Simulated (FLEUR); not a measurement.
A self-consistent single point of Ti (P-1, 2 atoms in the cell) with FLEUR.

Method of the run: FLEUR with PBE, all-electron FLAPW (FLEUR), scalar-relativistic valence.

The change in words: atoms moved at random. Reference geometry:
```
CELL_PARAMETERS angstrom
      1.47500    -2.55477     0.00000
      1.47500     2.55477     0.00000
      0.00000     0.00000     4.68000
ATOMIC_POSITIONS crystal
  Ti 0.33333 0.66667 0.25000
  Ti 0.66667 0.33333 0.75000
```

Reference input (self-consistent single point, DFT, PBE, all-electron FLAPW (FLEUR), scalar-relativistic valence): Kmax = 3.9 1/bohr; GmaxXC = 11.7 1/bohr; xcFunctional = pbe; jspins = 1; l_soc = F; mode = hist; fermiSmearingEnergy = 0.00367493 Htr; mesh (inpgen div1-3) = 13 13 7; inpgen gamma flag = false; Gmax = 11.7 1/bohr; numbands = 0; maxIterBroyd = 40. This run's input differs from it in these lines:

```diff
@@ -3,4 +3,4 @@
 &input film=f /
-2.7873460332 -4.8278249478 0.0000000000
-2.7873460332 4.8278249478 0.0000000000
+2.7873460659 -4.8278250044 0.0000000000
+2.7873460659 4.8278250044 0.0000000000
 0.0000000000 0.0000000000 8.8439182632
@@ -10,4 +10,4 @@
 2
-22 0.3333333333 0.6666666667 0.2500000000
-22 0.6666666667 0.3333333333 0.7500000000
+22 0.3357720000 0.6719480000 0.2577240000
+22 0.6642280000 0.3280520000 0.7422760000
 
@@ -43,4 +43,4 @@
          <bravaisMatrix>
-            <row-1>    2.7873460332000000    -4.8278249477999999     0.0000000000000000</row-1>
-            <row-2>    2.7873460332000000     4.8278249477999999     0.0000000000000000</row-2>
+            <row-1>    2.7873460659000000    -4.8278250044000002     0.0000000000000000</row-1>
+            <row-2>    2.7873460659000000     4.8278250044000002     0.0000000000000000</row-2>
             <row-3>    0.0000000000000000     0.0000000000000000     8.8439182632000009</row-3>
@@ -66,4 +66,4 @@
       <atomGroup species="Titanium (Ti)">
-         <relPos label="                   1">1.000/3.000 -1.000/3.000 1.000/4.000</relPos>
-         <relPos label="                   2">-1.000/3.000 1.000/3.000 -1.000/4.000</relPos>
+         <relPos label="                   1">.3357720000 -.3280520000 .2577240000</relPos>
+         <relPos label="                   2">-.3357720000 .3280520000 -.2577240000</relPos>
          <force calculate="T" relaxXYZ="TTT"/>
```

Output, abridged:

```
 Iteration:     1   Distance:       8.06252298 me/bohr^3
 Iteration:     2   Distance:       7.17696261 me/bohr^3
 Iteration:     3   Distance:       2.74104381 me/bohr^3
 Iteration:     4   Distance:       1.90908139 me/bohr^3
 Iteration:     5   Distance:       1.16425759 me/bohr^3
   [... 7 lines left out ...]
 Iteration:    13   Distance:       0.00006301 me/bohr^3
 Iteration:    14   Distance:       0.00004670 me/bohr^3
 Iteration:    15   Distance:       0.00001011 me/bohr^3
 Iteration:    16   Distance:       0.00000077 me/bohr^3
 Reset of history
 Run finished successfully
 Stop message:
   Structural relaxation: new displacements generated

[file out, last iteration]
             iter=     17
[...]
          total density-effective poten   -2.7195308347E+03
          total charge density-energy d   -8.4362668675E+01
 Updated energy parameters for spin:           1
[...]
 fermi energy and band-weighting factors:
    0.437880    0.443048    0.461768

[...]
FERMIE:
          first approx. to ef    (T=0)  :   0.319951 htr   (energy of the highest occ. eigenvalue)
          number of occ. states  (T=0)  :       7103
          first approx. to seigv (T=0)  : -15.740558 htr
          sum of weights of occ. states :  12.000000
          sum of semicore charge        :   0.000000 e
FERHIS:  Fermi-Energy by histogram:
          bandgap                     :   0.000056 htr
   [... lines left out ...]
          charge neutrality (T=0)     :   0.000000    (zero if the highest occ. eigenvalue is "entirely" occupied)
     EF_NEWTON:  Adjust Fermi-Energy by Newton-Method.
 Direct bandgap for spin            1 :    1.2341115862462004E-003  Htr
   [... lines left out ...]
 ---->    (input%tkb*entropy) TS=              0.0028244395 htr
 ---->    free energy=                     -1707.6372989052 htr
      extrapolation for T->0
 ---->    total electron energy=           -1707.6358866855 htr
 ***** TOTAL FORCES ON ATOMS *****
 TOTAL FORCE FOR ATOM TYPE=  1  X=  0.022   Y= -3.205   Z=  2.279
                       FX_TOT=-0.000627 FY_TOT=-0.000398 FZ_TOT=-0.004878
```

The run converged in 16 iterations. FLEUR gives forces in its relaxation mode, with a further iteration, so its stop message speaks of a relaxation. Against the reference run the free energy goes up by 4.6 meV/atom.

The starting cell has typed, rounded lattice constants, without a prior relaxation at this level. For this run, on top of that: atoms moved at random. Spin polarisation is off. Values depend on the basis (sphere radii, cutoffs, local orbitals), which need not be converged. The log's line on a gap gives a spacing of levels on this mesh, which the program prints for metals too.

Cost on one core of a shared machine: roughly 10 min.
